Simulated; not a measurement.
# TaGePt in the AlB2 type: Migdal–Eliashberg transition temperature, part 2 of 3

What Tc do the phonons of TaGePt in the AlB2 type give, and how does it depend on μ*? The cell shown first is a relaxed one, from steps not shown here.

DFT PBE, scalar-relativistic, plane waves, PAW; PAW set soft_1.

So far, log mean phonon energy ħω_log (meV): step 2 (electron–phonon run: q 3×3×2, k 6×6×8, scattering 8×8×12) 9.49.

The structure was built from a prototype and need not be the compound's stable phase.

## 3. Electron–phonon run: scattering mesh 18×18×16

The next rung changes the scattering mesh, which samples the Fermi surface.

Input file input.yaml:

```yaml
crystal:
  lattice:
    - [4.3745863277, 3.2018e-06, 0.0]
    - [-2.1872959367, 3.78850129, 0.0]
    - [0.0, 0.0, 2.9283190932]
  atoms:
    - { symbol: Ta, position: [0.0, 0.0, 0.0] }
    - { symbol: Ge, position: [0.3333333333, 0.6666666667, 0.5] }
    - { symbol: Pt, position: [0.6666666667, 0.3333333333, 0.5] }
kpoints:
  mp_grid: { grid: [6, 6, 8] }
hamiltonian:
  xc: pbe
  pseudopotentials: { kind: paw, paw: { folder: soft_1 } }
scf:
  occupations: { method: methfessel_paxton, width: 0.2 }
output:
  eigenvalues: true
phonons:
  method: dfpt
  qmesh: [3, 3, 2]
  temperatures: { t_max: 1000, t_step: 50 }
  qpath:
    path:
      - [[0.0, 0.0, 0.0], [0.5, 0.0, 0.0], [0.33333333, 0.33333333, 0.0], [0.0, 0.0, 0.0], [0.0, 0.0, 0.5], [0.5, 0.0, 0.5], [0.33333333, 0.33333333, 0.5], [0.0, 0.0, 0.5]]
      - [[0.5, 0.0, 0.5], [0.5, 0.0, 0.0]]
      - [[0.33333333, 0.33333333, 0.5], [0.33333333, 0.33333333, 0.0]]
    npoints: 10
  electrical_resistivity:
    mesh: [18, 18, 16]
    temperatures: [20.0, 50.0, 77.0, 100.0, 150.0, 200.0, 300.0, 400.0, 600.0, 800.0]
  superconductivity: { mesh: [18, 18, 16] }
```

Command:

```
$ dft run input.yaml --threads 4 --pin off --max-ram 12288MiB --backend cpu --events-out ev --progress --plain --runs-dir out
```

Numbers of over 12 decimals in the logs are rounded to 6 here.

The program printed:

```text
[...]
Crystal: 3 atoms, lattice volume = 48.531 Å³
Basis set: ecut = 420 eV, 963 PW (Γ), exchange–correlation on 60×60×40 points (8 copies of the dense FFT grid, shifted against one another)
Bands: 27, of which v1, the nominal top of the filled ones, is band 23 counted from 1 (22 counted from 0)
Symmetry: 12 space group operations
k-points: 35 of 288 (time reversal used)
[...]
SCF iter   1: F=—  HF=-26759.900625 eV  |F-HF|=—  |Δ(HF+E_count)|=         —  Δρ=2.23e-1  dr2=5.04e1  ethr=3.10e-3  ⟨swp⟩=4.0  Hψ=3220  notcnv=0
[...]
SCF iter  12: F=-26754.075116 eV  HF=-26754.075116 eV  |F-HF|=0.00e0  |Δ(HF+E_count)|=    0.00e0  S|Δr|=    0.00e0  Δρ=3.09e-8  dr2=2.79e-13  ethr=1.00e-12  ⟨swp⟩=5.2  Hψ=3779  notcnv=0
SCF 1 converged in 12 iterations: F = -26754.075116 eV  dr2 = 2.79e-13
[...]
NSCF: frozen V_eff on 35 k-points
[...]
SCF iter   1: F=—  HF=-26759.900625 eV  |F-HF|=—  |Δ(HF+E_count)|=         —  Δρ=2.23e-1  dr2=5.04e1  ethr=3.10e-3  ⟨swp⟩=4.0  Hψ=3220  notcnv=0
[...]
SCF iter  12: F=-26754.075116 eV  HF=-26754.075116 eV  |F-HF|=7.28e-12  |Δ(HF+E_count)|=    0.00e0  S|Δr|=    0.00e0  Δρ=3.06e-8  dr2=2.71e-13  ethr=1.00e-12  ⟨swp⟩=2.7  Hψ=1945  notcnv=0
SCF 2 converged in 12 iterations: F = -26754.075116 eV  dr2 = 2.71e-13
[...]
SCF converged after 12 iterations
[...]
Free energy (F): -26754.075116 eV
[...]
Internal energy: -26754.073172 eV  (E = F + TS)
E sigma→0 (E₀):  -26754.074630 eV
Entropy (-TS):   -0.001944 eV (-0.648 meV/atom)
Fermi energy:    19.537242 eV
[...]
--- Band table (eV; the first three rows and the last of 35) ---
  k-point 0: bands = [... 19 lower, 16.4394, 16.9497, 16.9497, 20.0348, 21.9014, 21.9014, 23.4467, 23.4467]
  k-point 1: bands = [... 19 lower, 16.8549, 17.5415, 17.5415, 20.1782, 21.1367, 21.1367, 21.9920, 24.5064]
  k-point 2: bands = [... 19 lower, 18.1238, 18.3257, 18.3257, 19.5685, 20.3872, 20.3872, 21.1385, 24.5656]
  k-point 34: bands = [... 19 lower, 16.4511, 17.2230, 18.1235, 18.8665, 21.5042, 21.5238, 21.5299, 22.6303]
[...]
ASR residual: 5.978e-5 → 0.000e0 eV/Å²; symmetrization residual: 4.424e-7 eV/Å²
  ASR residual per site (eV/Å²): 1.71e-5 1.84e-6 5.98e-5
  Γ frequencies (cm⁻¹): 0.00 0.00 0.00 71.79 100.82 152.86 152.86 232.09 232.09
--- Phonons (arbitrary-q DFPT): 6 irreducible q on the 3×3×2 mesh ---
[...]
interpolated dispersion: 93 rows × 9 modes
[...]
--- Electrical resistivity: potentials and phonons of a 3×3×2 supercell ---
[...]
at the Fermi level of each mesh (of a tensor a third of its trace):
[...]
18×18×16                     0.9619              4.2173    0.9421    0.9381           9.544
          9×9×8                     1.0424              4.5067    1.0145    0.9743           9.468
  resistivity on the deck's mesh, µΩ·cm:
[...]
20.00     4.5240e-1              no     4.6231e-1     4.6231e-1     4.3258e-1       6.9971e-1         4.7644e-1
     50.00      5.9558e0              no      5.6218e0      5.6218e0      6.6238e0        6.7240e0          5.8233e0
     77.00      1.2377e1              no      1.1645e1      1.1645e1      1.3841e1        1.3165e1          1.2079e1
    100.00      1.7731e1              no      1.6703e1      1.6703e1      1.9785e1        1.8563e1          1.7322e1
    150.00      2.8879e1              no      2.7295e1      2.7295e1      3.2047e1        2.9917e1          2.8256e1
    200.00      3.9606e1              no      3.7555e1      3.7555e1      4.3707e1        4.0920e1          3.8782e1
    300.00      6.0447e1              no      5.7708e1      5.7708e1      6.5925e1        6.2370e1          5.9231e1
    400.00      8.0942e1              no      7.7772e1      7.7772e1      8.7281e1        8.3487e1          7.9342e1
    600.00      1.2180e2              no      1.1828e2      1.1828e2      1.2884e2        1.2559e2          1.1944e2
    800.00      1.6286e2              no      1.5946e2      1.5946e2      1.6966e2        1.6802e2          1.5980e2
[...]
vibrations of 18 cells: unjudged by the run; compare a larger repeat
[...]
--- Superconductivity: potentials and phonons of a 3×3×2 supercell ---
           mesh         λ    ħω_log (meV)  μ* declared at (meV)
       18×18×16    0.9421           9.544               11.569
          9×9×8    1.0145           9.468               11.506
  λ by the species' shares of the modes' patterns: Ta 0.2786, Ge 0.1939, Pt 0.4697
[...]
0.08      7.751         8.271         8.004         8.003         8.141         8.137          8.140
      0.10      7.013         7.439         7.088         7.088         7.235         7.232          7.235
      0.12      6.291         6.640         6.222         6.222         6.379         6.377          6.379
      0.13      5.938         6.253         5.809         5.809         5.970         5.968          5.970
      0.14      5.590         5.874         5.408         5.409         5.574         5.573          5.574
      0.16      4.914         5.144         4.650         4.650         4.824         4.824          4.824
      0.20      3.650         3.797         3.307         3.309         3.497         3.498          3.496
[...]
vibrations of 18 cells: unjudged by the run; compare a larger repeat
[...]
```

The job ended after 5.9 min (4 threads of Arm Neoverse V1, shared host; peak memory 1.5 GiB).

This step gave:

```
resistivity at 300 K                 : 60.45 μΩ cm, mean of the axes
coupling constant λ                  : 0.9421
density of states at the Fermi level : 0.9619 states/eV a spin and cell
log mean phonon energy ħω_log        : 9.544 meV
transport coupling constant λ_tr     : 0.8976, 0.8976, 1.019 (xx, yy, zz)
Drude plasma energy                  : 4.268, 4.268, 4.114 eV (xx, yy, zz)
resistivity times mean free path     : 12.44, 12.44, 11.3 × 10⁻¹⁶ Ω m² (xx, yy, zz)
second-moment phonon energy ħω₂      : 11.57 meV
```

Transition temperatures:

```
  μ*  McMillan Tc (K)  Allen–Dynes Tc (K)  isotropic Fermi-surface Tc (K)  isotropic full bandwidth Tc (K)  anisotropic Fermi-surface Tc (K)  anisotropic full bandwidth Tc (K)  anisotropic narrow window Tc (K)
0.08             7.75                8.27                               8                                8                              8.14                               8.14                              8.14
 0.1             7.01                7.44                            7.09                             7.09                              7.24                               7.23                              7.23
0.12             6.29                6.64                            6.22                             6.22                              6.38                               6.38                              6.38
0.13             5.94                6.25                            5.81                             5.81                              5.97                               5.97                              5.97
0.14             5.59                5.87                            5.41                             5.41                              5.57                               5.57                              5.57
0.16             4.91                5.14                            4.65                             4.65                              4.82                               4.82                              4.82
 0.2             3.65                 3.8                            3.31                             3.31                               3.5                                3.5                               3.5
```

Between step 2 and this run (scattering mesh 18×18×16) the value for the log mean phonon energy ħω_log moves from 9.49 meV to 9.54 meV.

[end of part 2 of 3]

[Logs are printed without paths, hosts, clocks, repeated set-up lines and the standing remarks that a program may print on its own settings, such as how far it seeks lower states.]

[Hosts, paths, dates, database ids (printed as entryN), source tags and the programs' standing remarks are cut or masked in the printed files.]
